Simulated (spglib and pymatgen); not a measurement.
**VMo in Cmmm**

Space group Cmmm (No. 65); a = 3.075 Å, b = 4.448 Å, c = 4.229 Å, α = 90.00°, β = 90.00°, γ = 90.00°

```tsv
atom	site	symmetry	x	y	z
V	2c	mmm	0.0000	0.5000	0.5000
Mo	2a	mmm	0.0000	0.0000	0.0000
```

Task: How many optical modes are there at Γ, of which symmetry, and which show in IR and Raman spectra?

Result: Point group mmm, 2 atoms in the primitive cell, 6 modes. Γ = 2B1u + 2B2u + 2B3u. Acoustic: B1u + B2u + B3u. IR active: B1u + B2u + B3u. Raman active: none. Silent: none. (Labels as in phonopy's character tables, standard setting.)

The structure is the DFT-relaxed one (GGA, GGA+U or r2SCAN) of Materials Project entry mp-1216323. Analysis: spglib and pymatgen, 0.01 Å.
